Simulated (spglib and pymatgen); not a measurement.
Space group I4/mmm (No. 139); a = b = 6.727 Å, c = 5.434 Å, α = β = γ = 90.00°

```json
[
 {"atom": "Y", "site": "2a", "symmetry": "4/mmm", "x": "0.0000", "y": "0.0000", "z": "0.0000"},
 {"atom": "Ti", "site": "4d", "symmetry": "-4m2", "x": "0.0000", "y": "0.5000", "z": "0.2500"},
 {"atom": "Ga", "site": "8h", "symmetry": "m.2m", "x": "0.3035", "y": "0.3035", "z": "0.0000"}
]
```

Q: Compute the powder pattern for Cu Kα radiation (λ = 1.54184 Å).

A: Simulated powder pattern, Cu Kα, λ = 1.54184 Å (kinematic, ideal powder, no thermal factors, no anomalous dispersion; the 30 strongest lines at most, above 1 %, up to 2θ = 90°):

| 2θ (°) | d (Å) | I/Imax (%) | hkl |
|---|---|---|---|
| 18.65 | 4.757 | 2.2 | (110) |
| 26.50 | 3.364 | 3.1 | (200) |
| 32.97 | 2.717 | 40 | (002) |
| 34.06 | 2.632 | 96 | (211) |
| 37.83 | 2.378 | 87 | (220) |
| 38.15 | 2.359 | 60 | (112) |
| 42.49 | 2.127 | 6.8 | (310) |
| 42.79 | 2.114 | 50 | (202) |
| 43.67 | 2.073 | 100 | (301) |
| 51.03 | 1.790 | 18 | (222) |
| 51.81 | 1.765 | 11 | (321) |
| 54.57 | 1.682 | 14 | (400) |
| 54.81 | 1.675 | 8.5 | (312) |
| 58.18 | 1.586 | 8.1 | (330) |
| 59.12 | 1.563 | 3.3 | (411) |
| 59.58 | 1.552 | 19 | (213) |
| 61.66 | 1.504 | 5.0 | (420) |
| 66.34 | 1.409 | 28 | (303) |
| 68.52 | 1.369 | 33 | (332) |
| 69.15 | 1.358 | 12 | (004) |
| 71.51 | 1.319 | 1.9 | (510) |
| 72.35 | 1.306 | 15 | (431)+(501) |
| 72.77 | 1.300 | 3.8 | (323) |
| 78.58 | 1.217 | 30 | (521) |
| 78.98 | 1.212 | 1.4 | (413) |
| 80.82 | 1.189 | 2.5 | (440) |
| 81.02 | 1.187 | 20 | (512) |
| 81.62 | 1.180 | 17 | (224) |
| 83.86 | 1.154 | 7.0 | (530) |
| 86.88 | 1.121 | 5.3 | (600) |

Coordinates from mp-11445 of the Materials Project (computed, not measured). Analysis: spglib and pymatgen, 0.01 Å.
